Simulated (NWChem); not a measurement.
Species: C3H6OSi; SMILES O=C1CC[SiH2]1

```xyz
11

O      0.4343    -2.0864     0.0500
C      0.1133    -0.9274    -0.0209
C     -1.3136    -0.3176    -0.0959
C     -0.9832     1.1984     0.0959
Si     0.9023     0.8751    -0.0260
H     -1.7441    -0.5337    -1.0833
H     -1.9871    -0.7500     0.6546
H     -1.2942     1.5687     1.0775
H     -1.4235     1.8484    -0.6641
H      1.7720     1.3005     1.1077
H      1.5552     1.2851    -1.3022
```
Atoms are numbered in this order, from 1.

All runs: NWChem. Pople sets run with spherical d functions. All runs use the structure optimised with B3LYP/6-31G* (spherical d). B3LYP is NWChem's, with the RPA form of VWN correlation. Core excitations by TDA in a window of 1s orbitals, non-relativistic and unshifted: absolute energies depend strongly on the exact-exchange share.

For level O K edge, B3LYP/6-311G**:

```yaml
first 1s excitation (eV): 516.4
dipole_oscillator_strength_of_the_first: 0.0372
first state with f > 0.002 (eV): 516.4
dipole_oscillator_strength_of_that_state: 0.0372
```

Q: What are these values for level O K edge, BHandHLYP/6-311G**?

A: The first 1s excitation (eV) is 528.1 and the dipole oscillator strength of the first is 0.0508. The first state with f > 0.002 (eV) comes out as 528.1. The dipole oscillator strength of that state is 0.0508.
